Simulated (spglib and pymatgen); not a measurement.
Space group P6₃/mmc (No. 194); a = b = 4.7275 Å, c = 18.4853 Å, α = β = 90.00°, γ = 120.00°

| atom | site | symmetry | x | y | z |
|---|---|---|---|---|---|
| Li | 2c | -6m2 | 0.3333 | 0.6667 | 0.2500 |
| Mg | 4e | 3m. | 0.0000 | 0.0000 | 0.1487 |
| Mg | 4f | 3m. | 0.6667 | 0.3333 | 0.0520 |
| H | 12k | .m. | 0.1637 | 0.3273 | 0.0512 |
| H | 12k | .m. | 0.0043 | 0.5022 | 0.1605 |
| H | 2b | -6m2 | 0.0000 | 0.0000 | 0.2500 |
| Os | 4f | 3m. | 0.3333 | 0.6667 | 0.1043 |

Question: List the strongest reflections for neutron radiation (λ = 1.5401 Å).

Answer: Simulated powder pattern, neutron, λ = 1.5401 Å (kinematic, ideal powder, no thermal factors, coherent scattering alone; the 30 strongest lines at most, above 1 %, up to 2θ = 90°):

```tsv
2θ (°)	I/Imax (%)	hkl
9.56	12	(0002)
19.18	23	(0004)
23.74	35	(1 0 -1 2)
29.11	11	(1 0 -1 4)
32.60	36	(1 0 -1 5)
36.46	69	(1 0 -1 6)
38.03	100	(1 1 -2 0)
39.30	26	(1 1 -2 2)
40.61	54	(1 0 -1 7)
42.93	64	(1 1 -2 4)
44.19	11	(2 0 -2 0)
44.48	9.1	(2 0 -2 1)
46.71	37	(2 0 -2 3)
48.59	8.6	(2 0 -2 4)
49.24	16	(0 0 0 10)
59.38	19	(1 0 -1 11)
60.60	11	(2 1 -3 2)
65.29	27	(2 1 -3 5)
67.68	48	(2 1 -3 6)
68.70	38	(3 0 -3 0)
69.55	10	(3 0 -3 2)
69.96	19	(1 0 -1 13)
70.45	45	(2 1 -3 7)
72.08	29	(3 0 -3 4)
75.58	15	(1 0 -1 14)
77.45	15	(2 0 -2 12)
80.93	12	(2 1 -3 10)
84.52	11	(2 2 -4 4)
85.14	22	(2 1 -3 11)
87.89	8.9	(2 0 -2 14)
```

Coordinates from mp-696057 of the Materials Project (computed, not measured). Analysis: spglib and pymatgen, 0.01 Å.
